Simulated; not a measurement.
A run for the program: R-B3LYP/def2-TZVPP on ClHSeTe (SMILES Cl[Te][SeH]), a point of a torsion scan. Elements past Kr take the def2 small-core potentials; no spin–orbit coupling.

Input for the program:
```yaml
crystal:
  periodic: [false, false, false]
  atoms:
    - {symbol: Cl, position_ang: [1.95457816, -0.87214500, 0.25509695]}
    - {symbol: Te, position_ang: [0.91319448, 1.14167208, -0.27810612]}
    - {symbol: Se, position_ang: [-1.44738536, 0.47445697, 0.38946159]}
    - {symbol: H, position_ang: [-1.08123964, -0.85182424, 0.79863073]}
basis:
  gaussian:
    orbitals: def2-TZVPP
hamiltonian:
  xc: {name: B3LYP}
scf: {lower_state_search: off}
```

Program output:

```
WARN dft: RAYON_NUM_THREADS=1 ignored (pool sized by the plan → 1); use --threads N
Functional definition: B3LYP
these checks for a lower state are left out or cut short: stability, starts, cluster_reference, orbital_swaps, neighbouring_geometries, increment
integrals: 0.09 GiB planned
1204 factors; their error is unknown
mean field: 0.76 GiB planned
mean field evaluation 1: about -85185.6662 eV, gradient 1.7e1 eV
mean field evaluation 2: about -85184.6901 eV, gradient 2.5e1 eV
mean field evaluation 4: about -85186.4117 eV, gradient 5.4e-1 eV
mean field evaluation 8: about -85186.8583 eV, gradient 1.7e-1 eV
mean field evaluation 16: about -85186.8584 eV, gradient 1.7e-5 eV
mean field -85186.85837904 eV, -3130.5593037031 hartree, gradient 5.3e-6 eV, S^2 0.000000; 0 other end points of the search recorded, 0 dependent functions left out
reference -85186.85860572 eV, -3130.5593120337 hartree; 38, 38 occupied and 116, 116 virtual orbitals, 1204 factors
Total energy: -85186.85860572 eV, -3130.5593120337 hartree
Checks for a lower state left out: stability, starts, cluster_reference, orbital_swaps, neighbouring_geometries, increment
```

The run converged.

Cost: roughly 4 core-seconds.
